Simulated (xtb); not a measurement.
Harmonic IR lines of one isomer of C3H4O, unscaled. Calculation: GFN2-xTB run with xtb.

wavenumber (cm⁻¹): 563 (vw), 917 (w), 946 (w), 1016 (w), 1136 (w), 1409 (w), 1667 (w), 1753 (vs), 2754 (m), 3093 (w), 3128 (w)

Problem. Say which structure gives these lines.
(A) `C=CC=O`
(B) `C#COC`
(C) `O=C1CC1`
(D) `C=C=CO`

Solution. A, `C=CC=O`
